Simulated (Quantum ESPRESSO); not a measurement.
Cs$_{2}$NaSbF$_{6}$ (Fm-3m) under strain

```yaml
crystal:
  lattice:
    - [0.00000, 4.63204, 4.63204]
    - [4.63204, 0.00000, 4.63204]
    - [4.63204, 4.63204, 0.00000]
  atoms:
    - { symbol: Cs, position: [0.75000, 0.75000, 0.75000] }
    - { symbol: Cs, position: [0.25000, 0.25000, 0.25000] }
    - { symbol: Na, position: [0.50000, 0.50000, 0.50000] }
    - { symbol: Sb, position: [0.00000, 0.00000, 0.00000] }
    - { symbol: F, position: [0.75978, 0.24022, 0.24022] }
    - { symbol: F, position: [0.24022, 0.75978, 0.75978] }
    - { symbol: F, position: [0.24022, 0.75978, 0.24022] }
    - { symbol: F, position: [0.75978, 0.24022, 0.75978] }
    - { symbol: F, position: [0.24022, 0.24022, 0.75978] }
    - { symbol: F, position: [0.75978, 0.75978, 0.24022] }
```
Geometry: a computed entry of the Materials Project; it was not checked against measured cells. It is Cs2NaSbF6 in Fm-3m; whether this form has been observed was not checked. Stability against distortions was not tested.

Isotropic strain: all lattice vectors are scaled together, so the volume changes by about three times as much; fractional positions kept.

Method: field gradients by PBE PAW (JTH datasets; density from pw.x of a modified build of Quantum ESPRESSO, gradients reconstructed from it by a script), 30 Ha, k-mesh 4×4×4 through Γ. Values are those of the named site's first atom. Cores are frozen. Against all-electron runs on small test molecules, this scheme's |Vzz| missed by −6 to +4 % (−29 % in KF) on F. Cs, Na, Sb had no test against all-electron runs. Spin–orbit coupling is left out, a limit on Cs, Sb.

Unchanged cell: Vzz F (a.u.) = 0.608.

### Question
How do these values move along the path (lattice scale factor: 0.98, 1.02)?

### Answer
```json
[
 {"lattice scale factor": "0.98", "Vzz F (a.u.)": "0.546"},
 {"lattice scale factor": "1", "Vzz F (a.u.)": "0.608"},
 {"lattice scale factor": "1.02", "Vzz F (a.u.)": "0.666"}
]
```
